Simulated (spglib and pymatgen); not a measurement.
Space group Immm (No. 71); a = 4.031 Å, b = 4.266 Å, c = 14.834 Å, α = 90.00°, β = 90.00°, γ = 90.00°

| atom | site | symmetry | x | y | z |
|---|---|---|---|---|---|
| Sr | 4i | mm2 | 0.0000 | 0.0000 | 0.1434 |
| Mg | 2c | mmm | 0.0000 | 0.0000 | 0.5000 |

Problem. Expand the sites to the full conventional cell.

Solution. 6 atoms, in fractional coordinates:

```csv
atom,x,y,z
Sr,0.0000,0.0000,0.1434
Sr,0.0000,0.0000,0.8566
Sr,0.5000,0.5000,0.3566
Sr,0.5000,0.5000,0.6434
Mg,0.0000,0.0000,0.5000
Mg,0.5000,0.5000,0.0000
```

The structure is the DFT-relaxed one (GGA, GGA+U or r2SCAN) of Materials Project entry mp-1094288. (spglib and pymatgen; tolerance 0.01 Å.)
